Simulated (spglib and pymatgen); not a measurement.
Simulated powder pattern, Cu Kα1, λ = 1.54056 Å (kinematic, ideal powder, no thermal factors, no anomalous dispersion; the 14 strongest lines at most, above 1 %, up to 2θ = 90°):

```
2θ (°)  I/Imax (%)
------  ----------
14.52           74
17.69           23
18.01           46
19.52           57
25.11           24
27.05           93
27.70          100
27.74           84
28.98           58
30.65           37
31.51           59
32.16           57
32.93           38
44.55           24
```

Question: Pick the candidate that matches the pattern.
A. MnBiAsO5, P-1 (No. 2), a = 5.4744 Å, b = 7.0110 Å, c = 7.0351 Å, α = 109.34°, β = 96.68°, γ = 108.99°
B. Mn2AsHO5, Pnnm (No. 58), a = 8.5330 Å, b = 8.7032 Å, c = 6.2993 Å, α = β = γ = 90.00°
C. MnFeBiO5, Pbam (No. 55), a = 7.6295 Å, b = 8.7377 Å, c = 5.8638 Å, α = β = γ = 90.00°
D. MnFeBiO5, Pbam (No. 55), a = 7.5912 Å, b = 8.6683 Å, c = 5.9760 Å, α = β = γ = 90.00°

Answer: A, MnBiAsO5, P-1 (No. 2), a = 5.4744 Å, b = 7.0110 Å, c = 7.0351 Å, α = 109.34°, β = 96.68°, γ = 108.99°

Other candidates: MnFeBiO5, DFT-relaxed, Materials Project mp-1221879; MnFeBiO5, DFT-relaxed, Materials Project mp-616515; Mn2AsHO5, DFT-relaxed, Materials Project mp-1202591.

Coordinates from mp-554839 of the Materials Project (computed, not measured). By spglib and pymatgen, symprec 0.01 Å.
